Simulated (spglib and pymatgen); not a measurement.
```cif
data_Na8Se12Sn4
_chemical_formula_sum 'Na8 Sn4 Se12'
_space_group_name_H-M_alt 'P21/c'
_space_group_IT_number 14
_space_group_name_Hall '-P 2ybc'
_cell_length_a 7.27798
_cell_length_b 16.26889
_cell_length_c 6.19177
_cell_angle_alpha 90.000
_cell_angle_beta 112.892
_cell_angle_gamma 90.000
loop_
_atom_site_label
_atom_site_type_symbol
_atom_site_symmetry_multiplicity
_atom_site_Wyckoff_symbol
_atom_site_fract_x
_atom_site_fract_y
_atom_site_fract_z
_atom_site_occupancy
Na1 Na 4 e 0.23506 0.02637 0.32560 1
Na2 Na 4 e 0.55014 0.16595 0.01304 1
Sn1 Sn 4 e 0.04508 0.83416 0.37146 1
Se1 Se 4 e 0.59137 0.35584 0.03433 1
Se2 Se 4 e 0.19648 0.44588 0.32287 1
Se3 Se 4 e 0.01387 0.18172 0.24408 1
```

Q: How many optical modes are there at Γ, of which symmetry, and which show in IR and Raman spectra?

A: Point group 2/m, 24 atoms in the primitive cell, 72 modes. Γ = 18Ag + 18Bg + 18Au + 18Bu. Acoustic: Au + 2Bu. IR active: 17Au + 16Bu. Raman active: 18Ag + 18Bg. Silent: none. (Labels as in phonopy's character tables, standard setting.)

Structure: Materials Project mp-568543, relaxed with DFT. (spglib and pymatgen; tolerance 0.01 Å.)
